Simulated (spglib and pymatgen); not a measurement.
**K(Sn3Au2)2 structure problem**

```yaml
crystal:
  lattice:
    - [0.00000, 5.06187, 12.16738]
    - [4.42161, 0.00000, 12.16738]
    - [4.42161, 5.06187, 0.00000]
  atoms:
    - { symbol: K, position: [0.00000, 0.00000, 0.00000] }
    - { symbol: K, position: [0.25000, 0.25000, 0.25000] }
    - { symbol: Sn, position: [0.61565, 0.11667, 0.88709] }
    - { symbol: Sn, position: [0.11667, 0.61565, 0.38059] }
    - { symbol: Sn, position: [0.38059, 0.88709, 0.11667] }
    - { symbol: Sn, position: [0.88709, 0.38059, 0.61565] }
    - { symbol: Sn, position: [0.63435, 0.13333, 0.36291] }
    - { symbol: Sn, position: [0.13333, 0.63435, 0.86941] }
    - { symbol: Sn, position: [0.86941, 0.36291, 0.13333] }
    - { symbol: Sn, position: [0.36291, 0.86941, 0.63435] }
    - { symbol: Sn, position: [0.64669, 0.35331, 0.64669] }
    - { symbol: Sn, position: [0.35331, 0.64669, 0.35331] }
    - { symbol: Sn, position: [0.60331, 0.89669, 0.60331] }
    - { symbol: Sn, position: [0.89669, 0.60331, 0.89669] }
    - { symbol: Au, position: [0.19254, 0.19254, 0.80746] }
    - { symbol: Au, position: [0.80746, 0.80746, 0.19254] }
    - { symbol: Au, position: [0.05746, 0.05746, 0.44254] }
    - { symbol: Au, position: [0.44254, 0.44254, 0.05746] }
    - { symbol: Au, position: [0.56297, 0.56297, 0.93703] }
    - { symbol: Au, position: [0.93703, 0.93703, 0.56297] }
    - { symbol: Au, position: [0.68703, 0.68703, 0.31297] }
    - { symbol: Au, position: [0.31297, 0.31297, 0.68703] }
```

Problem. Give it as an XYZ file.

Solution. 
```xyz
22
Lattice="0.0000 5.0619 12.1674 4.4216 0.0000 12.1674 4.4216 5.0619 0.0000" Properties=species:S:1:pos:R:3 pbc="T T T"
K      0.0000     0.0000     0.0000
K      2.2108     2.5309     6.0837
Sn     4.4382     7.6067     8.9104
Sn     4.4050     2.5171     8.9104
Sn     4.4382     2.5171    15.4244
Sn     4.4050     7.6067    15.4244
Sn     2.1942     5.0480     9.3407
Sn     6.6490     5.0757     9.3407
Sn     2.1942     5.0757    14.9941
Sn     6.6490     5.0480    14.9941
Sn     4.4216     6.5469    12.1674
Sn     4.4216     3.5768    12.1674
Sn     6.6324     6.1078    18.2511
Sn     6.6324     9.0779    18.2511
Au     4.4216     5.0619     4.6854
Au     4.4216     5.0619    19.6494
Au     2.2108     2.5309     1.3983
Au     2.2108     2.5309    10.7691
Au     6.6324     7.5928    13.6997
Au     6.6324     7.5928    22.8024
Au     4.4216     5.0619    16.7187
Au     4.4216     5.0619     7.6161
```

Structure: Materials Project mp-570068, relaxed with DFT. (spglib and pymatgen; tolerance 0.01 Å.)
